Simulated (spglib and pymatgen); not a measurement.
```cif
data_Au3Gd3In3
_chemical_formula_sum 'Gd3 In3 Au3'
_space_group_name_H-M_alt 'P-62m'
_space_group_IT_number 189
_space_group_name_Hall 'P -6 -2'
_cell_length_a 7.71691
_cell_length_b 7.71691
_cell_length_c 4.06602
_cell_angle_alpha 90.000
_cell_angle_beta 90.000
_cell_angle_gamma 120.000
loop_
_atom_site_label
_atom_site_type_symbol
_atom_site_symmetry_multiplicity
_atom_site_Wyckoff_symbol
_atom_site_fract_x
_atom_site_fract_y
_atom_site_fract_z
_atom_site_occupancy
Gd1 Gd 3 g 0.59256 0.59256 0.50000 1
In1 In 3 f 0.25686 0.25686 0.00000 1
Au1 Au 1 b 0.00000 0.00000 0.50000 1
Au2 Au 2 c 0.33333 0.66667 0.00000 1
```

### Question
Compute the powder pattern for Cu Kα1 radiation (λ = 1.54056 Å).

### Answer
Simulated powder pattern, Cu Kα1, λ = 1.54056 Å (kinematic, ideal powder, no thermal factors, no anomalous dispersion; the 30 strongest lines at most, above 1 %, up to 2θ = 90°):

```
2θ (°)  d (Å)  I/Imax (%)         hkl
------  -----  ----------  ----------
23.03   3.858          17  (1 1 -2 0)
25.62   3.474          12  (1 0 -1 1)
26.66   3.342         4.1  (2 0 -2 0)
31.95   2.799          76  (1 1 -2 1)
34.72   2.582         100  (2 0 -2 1)
35.51   2.526          31  (2 1 -3 0)
40.46   2.228          48  (3 0 -3 0)
42.08   2.146          40  (2 1 -3 1)
44.53   2.033          27      (0002)
47.06   1.929         9.1  (2 2 -4 0)
49.11   1.854         8.7  (3 1 -4 0)
50.71   1.799         4.5  (1 1 -2 2)
54.35   1.687          10  (3 1 -4 1)
58.20   1.584          15  (2 1 -3 2)
61.72   1.502          28  (3 0 -3 2)
63.77   1.458          10  (4 1 -5 0)
64.95   1.435          34  (3 2 -5 1)
66.79   1.399         6.6  (2 2 -4 2)
68.27   1.373         6.2  (4 1 -5 1)
68.44   1.370         6.4  (3 1 -4 2)
73.58   1.286         3.5  (3 3 -6 0)
74.08   1.279         6.7  (1 1 -2 3)
74.69   1.270          11  (5 0 -5 1)
75.16   1.263         3.6  (4 2 -6 0)
75.66   1.256          11  (2 0 -2 3)
79.38   1.206         5.3  (4 2 -6 1)
80.33   1.194         6.3  (2 1 -3 3)
81.09   1.185          11  (4 1 -5 2)
84.00   1.151         7.2  (5 1 -6 1)
87.21   1.117         3.3  (5 0 -5 2)
```

Coordinates from mp-1080496 of the Materials Project (computed, not measured). By spglib and pymatgen, symprec 0.01 Å.
